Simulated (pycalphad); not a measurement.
All values are pycalphad results on the COST 507 light-alloy database (1999) (1 atm), not direct measurements. The database dates from 1999; later assessments differ in places, in temperatures and in the compounds included. Phase fractions are per mole of atoms.

Problem. Give the equilibrium state of Al-6.3Mg-1.28Cu (at.%) at 352 °C.

Solution. FCC_A1, fraction 0.949, with 5.2 Mg, 0.14 Cu at.%; SPHASE, fraction 0.043, with 25.0 Mg, 25.0 Cu at.%; TAU, fraction 0.008, with 39.2 Mg, 9.0 Cu at.%.

Problem. Give the equilibrium state of Al-6.3Mg-1.28Cu (at.%) at 377 °C.

Solution. FCC_A1, fraction 0.957, with 5.5 Mg, 0.21 Cu at.%; SPHASE, fraction 0.043, with 25.0 Mg, 25.0 Cu at.%.

Database names, with the compositions (at.%) that they take in these runs: SPHASE: Al 50 Mg 25 Cu 25; TAU: Al 51 Mg 39 Cu 9. FCC_A1 is fcc.
